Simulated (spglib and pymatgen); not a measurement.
Space group Pnma (No. 62); a = 14.435 Å, b = 9.909 Å, c = 9.206 Å, α = 90.00°, β = 90.00°, γ = 90.00°

```csv
atom,site,symmetry,x,y,z
K,8d,1,0.1728,0.0051,0.9360
Pr,4c,.m.,0.0062,0.2500,0.4183
I,4c,.m.,0.0056,0.2500,0.0648
I,8d,1,0.0755,0.5463,0.3283
I,4c,.m.,0.2905,0.2500,0.1598
I,4c,.m.,0.1860,0.2500,0.6239
```

All I atoms are moved by 0.15 Å along [001], the rest is kept.

Task: Give the symmetry of the changed crystal and its independent sites.

Result: Orthorhombic, point group mm2 (order 4, from 8), Pearson symbol oP32. (No energy is implied.) Sites in one of the equivalent settings:

Space group Pmn2₁ (No. 31); a = 9.9095 Å, b = 14.4349 Å, c = 9.2057 Å, α = 90.00°, β = 90.00°, γ = 90.00°

```csv
atom,site,symmetry,x,y,z
K,4b,1,0.2551,0.5772,0.0640
K,4b,1,0.2551,0.0772,0.4360
Pr,2a,m..,0.0000,0.2562,0.0817
Pr,2a,m..,0.0000,0.7562,0.4183
I,2a,m..,0.0000,0.2556,0.4189
I,2a,m..,0.0000,0.7556,0.0485
I,4b,1,0.2963,0.3255,0.1554
I,4b,1,0.2037,0.1745,0.8120
I,2a,m..,0.0000,0.5405,0.3239
I,2a,m..,0.0000,0.0405,0.1435
I,2a,m..,0.0000,0.4360,0.8598
I,2a,m..,0.5000,0.0640,0.1076
```

The structure is the DFT-relaxed one (GGA, GGA+U or r2SCAN) of Materials Project entry mp-28277. (spglib and pymatgen; tolerance 0.01 Å.)
